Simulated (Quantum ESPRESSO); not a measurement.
**Quadrupole interaction in NaTl2GaF6**

```
CELL_PARAMETERS angstrom
      0.00000     4.28336     4.28336
      4.28336     0.00000     4.28336
      4.28336     4.28336     0.00000
ATOMIC_POSITIONS crystal
  Na 0.50000 0.50000 0.50000
  Tl 0.25000 0.25000 0.25000
  Tl 0.75000 0.75000 0.75000
  Ga 0.00000 0.00000 0.00000
  F  0.22633 0.77367 0.77367
  F  0.77367 0.22633 0.22633
  F  0.77367 0.22633 0.77367
  F  0.22633 0.77367 0.22633
  F  0.77367 0.77367 0.22633
  F  0.22633 0.22633 0.77367
```
Geometry: a computed entry of the Materials Project; it was not checked against measured cells. It is NaTl2GaF6 in Fm-3m; whether this form has been observed was not checked. Stability against distortions was not tested.

Computed: field gradients by the PAW reconstruction of the field gradient on a scalar-relativistic PBE ground state (a modified build of Quantum ESPRESSO, JTH datasets), 30 Ha, k-mesh 5×5×5 through Γ.

```json
[
 {"site": "Na (atom 1)", "site symmetry": "m-3m", "Vzz (a.u.)": "0", "η_Q": "–", "∣C_Q∣ (MHz)": "0 (²³Na)"},
 {"site": "Tl (atoms 2, 3)", "site symmetry": "-43m", "Vzz (a.u.)": "0", "η_Q": "–", "∣C_Q∣ (MHz)": "–"},
 {"site": "Ga (atom 4)", "site symmetry": "m-3m", "Vzz (a.u.)": "0", "η_Q": "–", "∣C_Q∣ (MHz)": "0 (⁶⁹Ga)"},
 {"site": "F (atoms 5, 6, 7, 8, 9, 10)", "site symmetry": "4mm", "Vzz (a.u.)": "0.907", "η_Q": "0.00", "∣C_Q∣ (MHz)": "–"}
]
```

Quadrupole moments taken as inputs (sizes, barn, from the tables of PySCF and pymatgen): ²³Na 0.104, ⁶⁹Ga 0.171.

Convention: |Vzz| is the largest principal value, η_Q = (Vxx − Vyy)/Vzz, |C_Q| = |eQVzz/h|. Cores are frozen. Against all-electron runs on small test molecules, this scheme's |Vzz| missed by −6 to +4 % (−29 % in KF) on F.
